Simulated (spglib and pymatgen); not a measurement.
Hf2Au: tetragonal, a = 3.2242 Å, b = 3.2242 Å, c = 11.6405 Å, α = 90.00°, β = 90.00°, γ = 90.00°.

Task: Give the spacings of the planes (-1 0 1) and (120) and the angle between them.

Result: d(-1 0 1) = 3.107 Å, d(120) = 1.442 Å, angle between normals 115.5°; both lie in the zone [-2 1 -2].

Task: Give the spacings of the planes (012) and (201) and the angle between them.

Result: d(012) = 2.820 Å, d(201) = 1.597 Å, angle between normals 86.2°; both lie in the zone [1 4 -2].

Task: Compute d for (3 0 -2) and (322) and their interplanar angle.

Result: d(3 0 -2) = 1.057 Å, d(322) = 0.884 Å, angle between normals 38.6°; both lie in the zone [2 -6 3].

Structure: Materials Project mp-30383, relaxed with DFT. By spglib and pymatgen, symprec 0.01 Å.
